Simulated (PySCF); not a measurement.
Gas-phase reaction: 4 SiH2Cl + HCl + 2 SiCl2 ⇌ 3 H3SiSiCl3

Energies from PySCF (xtb for GFN2), thermal terms from the rigid-rotor harmonic-oscillator model, ideal gas at 1 bar. † marks an energy on the PBE0/def2-TZVP geometry and frequencies; other levels use their own. MP2 freezes the core. Open shells (unrestricted): SiH2Cl (multiplicity 2); the rest are closed-shell singlets. GFN2 has no spin-polarisation term. SiH2Cl, H3SiSiCl3: computed as isolated molecules; such fragments, hydroxides, amides, oligomers or adducts are transient or little studied in the gas. MP2 isn't extrapolated to the basis-set limit.

GFN2-xTB gives ΔH°(298 K) = -883 kJ.

What do PBE/def2-SVP, MP2/def2-TZVPP†, M06-2X/def2-TZVP† give?

PBE/def2-SVP: -979 kJ; MP2/def2-TZVPP†: -1058 kJ; M06-2X/def2-TZVP†: -987 kJ. For scale, ΔH°(298 K) is -883 kJ at this level, -1034 kJ at ωB97M-V/def2-TZVP†, and runs from -1121 to -822 kJ over the 19 levels computed († marks an energy on the PBE0/def2-TZVP geometry).
